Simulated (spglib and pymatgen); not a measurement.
## CeSnRu structure problem

```cif
data_Ce8Ru8Sn8
_chemical_formula_sum 'Ce8 Sn8 Ru8'
_space_group_name_H-M_alt 'C2/m'
_space_group_IT_number 12
_space_group_name_Hall '-C 2y'
_cell_length_a 11.79452
_cell_length_b 4.83672
_cell_length_c 9.98874
_cell_angle_alpha 90.000
_cell_angle_beta 105.335
_cell_angle_gamma 90.000
loop_
_space_group_symop_operation_xyz
  'x, y, z'
  '-x, -y, -z'
  '-x, y, -z'
  'x, -y, z'
  'x+1/2, y+1/2, z'
  '-x+1/2, -y+1/2, -z'
  '-x+1/2, y+1/2, -z'
  'x+1/2, -y+1/2, z'
loop_
_atom_site_label
_atom_site_type_symbol
_atom_site_symmetry_multiplicity
_atom_site_Wyckoff_symbol
_atom_site_fract_x
_atom_site_fract_y
_atom_site_fract_z
_atom_site_occupancy
Ce1 Ce 4 i 0.13448 0.00000 0.41707 1
Ce2 Ce 4 i 0.36511 0.50000 0.08306 1
Sn1 Sn 4 i 0.08600 0.50000 0.16196 1
Sn2 Sn 4 i 0.41320 0.00000 0.33831 1
Ru1 Ru 4 i 0.18702 0.00000 0.15623 1
Ru2 Ru 4 i 0.18760 0.00000 0.65698 1
```

Compute the powder pattern for Cu Kα radiation (λ = 1.54184 Å).

Simulated powder pattern, Cu Kα, λ = 1.54184 Å (kinematic, ideal powder, no thermal factors, no anomalous dispersion; the 30 strongest lines at most, above 1 %, up to 2θ = 90°):

| 2θ (°) | I/Imax (%) | hkl |
|---|---|---|
| 28.68 | 41 | (112) |
| 29.94 | 89 | (310) |
| 31.46 | 38 | (400) |
| 31.82 | 100 | (-3 1 2) |
| 36.47 | 34 | (-2 0 4) |
| 37.18 | 79 | (020) |
| 37.34 | 27 | (004) |
| 38.66 | 38 | (312) |
| 40.71 | 13 | (-1 1 4) |
| 43.08 | 24 | (-3 1 4) |
| 43.99 | 15 | (510) |
| 44.57 | 28 | (204) |
| 46.62 | 14 | (-6 0 2) |
| 49.48 | 21 | (420) |
| 52.35 | 8.9 | (512) |
| 53.06 | 22 | (-2 2 4) |
| 53.71 | 18 | (024) |
| 58.12 | 17 | (-7 1 2) |
| 59.12 | 9.9 | (-1 1 6) |
| 59.39 | 24 | (224) |
| 60.06 | 9.9 | (710) |
| 61.08 | 13 | (-6 2 2) |
| 62.61 | 10 | (330) |
| 63.69 | 13 | (-3 3 2) |
| 64.50 | 19 | (-5 1 6) |
| 66.43 | 16 | (514) |
| 79.22 | 8.4 | (040) |
| 86.23 | 8.1 | (822) |
| 88.16 | 8.4 | (-2 2 8) |
| 88.62 | 8.1 | (-5 3 6) |

The structure is the DFT-relaxed one (GGA, GGA+U or r2SCAN) of Materials Project entry mp-610687. Analysis: spglib and pymatgen, 0.01 Å.
